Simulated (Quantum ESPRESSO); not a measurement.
Output of a Quantum ESPRESSO run (abridged):

```
     file Al.pbe-n-kjpaw_psl.1.0.0.UPF: wavefunction(s)  3S 3P renormalized
     Message from routine setup:
     using ibrav=0 with symmetry is DISCOURAGED, use correct ibrav instead
     G-vector sticks info
     --------------------
     sticks:   dense  smooth     PW     G-vecs:    dense   smooth      PW
     Sum         547     271     91                 8393     2975     609

     bravais-lattice index     =            0
     lattice parameter (alat)  =       5.3160  a.u.
     unit-cell volume          =     106.2293 (a.u.)^3
     number of atoms/cell      =            1
     number of atomic types    =            1
     number of electrons       =         3.00
     number of Kohn-Sham states=            6
     kinetic-energy cutoff     =      35.0000  Ry
     charge density cutoff     =     280.0000  Ry
     scf convergence threshold =      1.0E-11
     mixing beta               =       0.7000
     number of iterations used =            8  plain     mixing
     Exchange-correlation= SLA  PW   PBX  PBC
                           (   1   4   3   4   0   0   0)

     crystal axes: (cart. coord. in units of alat)
               a(1) = (   0.000000   0.707107   0.707107 )
               a(2) = (   0.707107   0.000000   0.707107 )
               a(3) = (   0.707107   0.707107   0.000000 )

     reciprocal axes: (cart. coord. in units 2 pi/alat)
               b(1) = ( -0.707107  0.707107  0.707107 )
               b(2) = (  0.707107 -0.707107  0.707107 )
               b(3) = (  0.707107  0.707107 -0.707107 )

     ./Al.pbe-n-kjpaw_psl.1.0.0.UPF
     Pseudo is Projector augmented-wave + core cor, Zval =  3.0
     Shape of augmentation charge: PSQ
     Using radial grid of 1135 points,  6 beta functions with:
     Q(r) pseudized with 0 coefficients

     atomic species   valence    mass     pseudopotential
     Al                3.00    26.98150     Al( 1.00)

     48 Sym. Ops., with inversion, found

   Cartesian axes

     site n.     atom                  positions (alat units)
         1        Al     tau(   1) = (   0.0000000   0.0000000   0.0000000  )

     number of k points=   220  Fermi-Dirac smearing, width (Ry)=  0.0037

     Number of k-points >= 100: set verbosity='high' to print them.

     Dense  grid:     8393 G-vectors     FFT dimensions: (  30,  30,  30)

     Smooth grid:     2975 G-vectors     FFT dimensions: (  24,  24,  24)

     Initial potential from superposition of free atoms

     starting charge       2.9977, renormalised to       3.0000

     Self-consistent Calculation

     iteration #  1     ecut=    35.00 Ry     beta= 0.70
     Davidson diagonalization with overlap
     ethr =  1.00E-02,  avg # of iterations =  6.1

     Threshold (ethr) on eigenvalues was too large:
     Diagonalizing with lowered threshold

     Davidson diagonalization with overlap
     ethr =  1.84E-04,  avg # of iterations =  3.1

     total energy              =     -39.50196588 Ry
     estimated scf accuracy    <       0.00543261 Ry

     iteration #  2     ecut=    35.00 Ry     beta= 0.70
     Davidson diagonalization with overlap
     ethr =  1.81E-04,  avg # of iterations =  1.0

     total energy              =     -39.50191150 Ry
     estimated scf accuracy    <       0.00040721 Ry

     iteration #  3     ecut=    35.00 Ry     beta= 0.70
     Davidson diagonalization with overlap
     c_bands:  1 eigenvalues not converged
     ethr =  1.36E-05,  avg # of iterations =  3.0

     total energy              =     -39.50191821 Ry
     estimated scf accuracy    <       0.00000042 Ry

     iteration #  4     ecut=    35.00 Ry     beta= 0.70
     Davidson diagonalization with overlap
     ethr =  1.39E-08,  avg # of iterations =  3.6

     total energy              =     -39.50191872 Ry
     estimated scf accuracy    <          2.9E-09 Ry

     iteration #  5     ecut=    35.00 Ry     beta= 0.70
     Davidson diagonalization with overlap
     ethr =  9.55E-11,  avg # of iterations =  2.3

     total energy              =     -39.50191872 Ry
     estimated scf accuracy    <          5.0E-11 Ry

     iteration #  6     ecut=    35.00 Ry     beta= 0.70
     Davidson diagonalization with overlap
     ethr =  1.68E-12,  avg # of iterations =  2.5

     End of self-consistent calculation

     Number of k-points >= 100: set verbosity='high' to print the bands.

     the Fermi energy is     8.4211 ev

!    total energy              =     -39.50191872 Ry
     estimated scf accuracy    <          6.4E-13 Ry
     smearing contrib. (-TS)   =      -0.00032897 Ry
     internal energy E=F+TS    =     -39.50158975 Ry

     The total energy is F=E-TS. E is the sum of the following terms:
     one-electron contribution =       3.28074359 Ry
     hartree contribution      =       0.00623912 Ry
     xc contribution           =      -2.61634722 Ry
     ewald contribution        =      -5.48867311 Ry
     one-center paw contrib.   =     -34.68355213 Ry

     convergence has been achieved in   6 iterations

     Forces acting on atoms (cartesian axes, Ry/au):

     atom    1 type  1   force =     0.00000000    0.00000000    0.00000000

     Total force =     0.000000     Total SCF correction =     0.000000

          total   stress  (Ry/bohr**3)                   (kbar)     P=       39.39
   0.00026776  -0.00000000  -0.00000000           39.39       -0.00       -0.00
  -0.00000000   0.00026776  -0.00000000           -0.00       39.39       -0.00
   0.00000000  -0.00000000   0.00026776            0.00       -0.00       39.39

   JOB DONE.
```

Question: Reconstruct the input of this run.

Answer: Other spellings and defaults could give the same log, and not every line can be read from it. The input that was run (DFT, PBE, plane waves, SSSP 1.1.2 efficiency (PBE) pseudopotentials):

```fortran
&control
    calculation = 'scf'
    prefix = 'run'
    outdir = './tmp'
    pseudo_dir = './'
    tprnfor = .true.
    tstress = .true.
/
&system
    ibrav = 0
    nat = 1
    ntyp = 1
    ecutwfc = 35
    ecutrho = 280
    occupations = 'smearing'
    smearing = 'fd'
    degauss = 0.0036749
/
&electrons
    conv_thr = 1.0e-11
/
ATOMIC_SPECIES
Al    26.9815  Al.pbe-n-kjpaw_psl.1.0.0.UPF
ATOMIC_POSITIONS crystal
Al    0.000000000    0.000000000    0.000000000
K_POINTS automatic
19 19 19  0 0 0
CELL_PARAMETERS angstrom
   0.000000000     1.989173000     1.989173000
   1.989173000     0.000000000     1.989173000
   1.989173000     1.989173000     0.000000000
```

The starting cell comes from a database of computed structures (which also holds hypothetical and non-ambient phases and stackings), without a prior relaxation at this level. Its lattice was rescaled by a random factor within 2.5 % of one. With a pressure of about 4 GPa the cell is away from its equilibrium volume at this level.
